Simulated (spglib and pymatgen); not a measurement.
Space group Pnma (No. 62); a = 12.9887 Å, b = 8.5595 Å, c = 5.8443 Å, α = β = γ = 90.00°

```tsv
atom	site	symmetry	x	y	z
Sc	4c	.m.	0.1457	0.2500	0.0503
Sc	4c	.m.	0.3930	0.2500	0.2889
Sc	8d	1	0.2123	0.0679	0.5974
Sc	8d	1	0.0364	0.5653	0.2564
Co	4c	.m.	0.0598	0.2500	0.4477
Co	4c	.m.	0.1805	0.7500	0.3808
```

Primitive lattice vectors (Å):
```
12.9887   0.0000   0.0000
 0.0000   8.5595   0.0000
 0.0000   0.0000   5.8443
```

Question: Give the reciprocal lattice vectors (with 2π) and the volume of the Brillouin zone.

Answer: rows in 1/Å:
```
0.4837  0.0000  0.0000
0.0000  0.7341  0.0000
0.0000  0.0000  1.0751
```

Zone volume 0.3818 Å⁻³.

Question: Reduce the Γ-centred 2×4×4 Monkhorst–Pack mesh by symmetry and time reversal: how many points are left?

Answer: 18 of 32.

Structure: Materials Project mp-27162, relaxed with DFT. By spglib and pymatgen, symprec 0.01 Å.
